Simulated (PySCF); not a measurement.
CH6AsBO. Atoms are numbered in the order given.

```xyz
10

B      0.4073     0.4736    -0.6092
As    -0.1938    -0.0412     1.2785
H     -1.6018    -0.4791     0.8850
H     -0.6124     1.3771     1.6581
H      1.1463     1.4223    -0.7756
O      0.0641    -0.3122    -1.6395
C      0.5094    -0.1066    -2.9702
H      1.0582    -0.9997    -3.3074
H     -0.3655     0.0331    -3.6239
H      1.1663     0.7758    -3.0440
```
Charge 0, spin multiplicity 1.

Coordinates come from a B3LYP-D3(BJ)/def2-SVP optimisation. This is a generated structure with no PubChem entry under its InChIKey; it may be hypothetical. The values are those of a single conformer.

Calculation: PBE/def2-TZVP (PySCF).

Isolated molecule, no solvent.

| Property | Result |
|---|---|
| total energy | -2377.22137 hartree |
| highest occupied level | -5.92 eV |
| lowest empty level | -1.48 eV |
| orbital gap | 4.44 eV |
| dipole moment | 2.27 D |
| quadrupole, principal values (traceless, Buckingham form, about the centre of nuclear charge) | -3.41, -2.73, 6.14 D·Å |
| mean static polarisability | 67.0 bohr³ (9.93 Å³) |
| polarisability, principal values | 52.8, 59.4, 88.7 bohr³ |
